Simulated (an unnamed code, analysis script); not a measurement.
**Easy axis and orbital moments of FeCo (Wairauite)**

It takes space group Pm-3m (No. 221, cubic). Conventional cell: a = 2.857 Å, b = 2.857 Å, c = 2.857 Å, α = 90.00°, β = 90.00°, γ = 90.00°. Fe has 8 Co at 2.47 Å nearest. Co has 8 Fe at 2.47 Å nearest. Farther neighbours are not listed.

```yaml
method: PBEsol, PAW (library files); spinors with self-consistent spin–orbit coupling, one run a direction (and 3 further levels or steps)
program: the unnamed code and analysis script 1
settings_of_one_run: cutoff 420 eV, 18×18×18 k-mesh, Fermi-Dirac occupations, smearing width 0.01 eV, starting moments 2.81 1.83 μB
notes: All of this holds for the ferromagnetic order, the only one run; whether the real compound orders so is not tested.
easy_direction_among_those_tried_spin_orbit_part: not resolved
hardest_less_easiest_direction_mesh_18x18x18: 0.0018 meV a cell of 2 atoms
orbital_moment_of_fe_no_1_along_its_axis_moments_001: 0.0646 μB
```

On the finest mesh the differences lie under 0.005 meV, while other levels give up to 0.014 meV, so nothing is resolved. On Fe no. 1 the orbital moment's part along the typed axis, for moments [001], is parallel to the spin, 2.2 % of it; semilocal functionals tend to give orbital moments of 3d atoms too small.

Measured cost of this study's runs, whether or not they are used above (unnamed code, FeCo, 2 atoms, cutoff 420 eV), on shared hosts:

| run | level | charge | k-mesh | hardware | runs | wall time |
| --- | --- | --- | --- | --- | --- | --- |
| SCF (altered settings) | PBEsol, spin-orbit | +4 | 9×9×9 | 2 threads of Arm Neoverse V2 | 1 | 25 s |
| SCF | PBEsol, spin-orbit | 0 | 9×9×9 | 2 threads of Arm Neoverse V2 | 1 | 17 s |
| SCF | PBEsol, spin-polarised | 0 | 11×11×11 | 2 threads of Arm Neoverse V2 | 1 | 3.2 s |
| SCF, from a saved state | PBEsol, spin-polarised | 0 | 13×13×13 | 2 threads of Arm Neoverse V2 | 1 | 2.4 s |
| SCF, from a saved state | PBEsol, spin-orbit | 0 | 9×9×9 | 1 thread of Arm Neoverse V2 | 3 | 24 to 39 s each |
| SCF, from a saved state | PBEsol, spin-orbit | 0 | 13×13×13 | 1 thread of Arm Neoverse V2 | 6 | 52 to 95 s each |
| SCF, from a saved state | PBEsol, spin-orbit | 0 | 18×18×18 | 1 thread of Arm Neoverse V2 | 3 | 2.6 to 4.4 min each |

Each time is that of one step. Some steps read the files of earlier runs, which need not all be listed here.

[Logs and program files are shortened in this print: banners, set-up blocks, solver, clock and traceback lines can be left out without a mark of their own.]

[Logs are printed without paths, hosts, clocks, repeated set-up lines and the standing remarks that a program may print on its own settings, such as how far it seeks lower states.]

[Hosts, paths, dates, database ids (printed as entryN), source tags and the programs' standing remarks are cut or masked in the printed files.]
